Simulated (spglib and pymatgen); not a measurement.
```cif
data_Au8Ca2Cd4
_chemical_formula_sum 'Ca2 Cd4 Au8'
_space_group_name_H-M_alt 'I4/mmm'
_space_group_IT_number 139
_space_group_name_Hall '-I 4 2'
_cell_length_a 7.17208
_cell_length_b 7.17208
_cell_length_c 5.55245
_cell_angle_alpha 90.000
_cell_angle_beta 90.000
_cell_angle_gamma 90.000
loop_
_atom_site_label
_atom_site_type_symbol
_atom_site_symmetry_multiplicity
_atom_site_Wyckoff_symbol
_atom_site_fract_x
_atom_site_fract_y
_atom_site_fract_z
_atom_site_occupancy
Ca1 Ca 2 a 0.00000 0.00000 0.00000 1
Cd1 Cd 4 d 0.00000 0.50000 0.25000 1
Au1 Au 8 h 0.30365 0.30365 0.00000 1
```

### Question
Decompose the zone-centre vibrations into irreducible representations and say which are IR or Raman active.

### Answer
Point group 4/mmm, 7 atoms in the primitive cell, 21 modes. Γ = A1g + A2g + 2B1g + B2g + 2Eg + 3A2u + B1u + 4Eu. Acoustic: A2u + Eu. IR active: 2A2u + 3Eu. Raman active: A1g + 2B1g + B2g + 2Eg. Silent: A2g + B1u. (Labels as in phonopy's character tables, standard setting.)

The structure is the DFT-relaxed one (GGA, GGA+U or r2SCAN) of Materials Project entry mp-1078064. By spglib and pymatgen, symprec 0.01 Å.
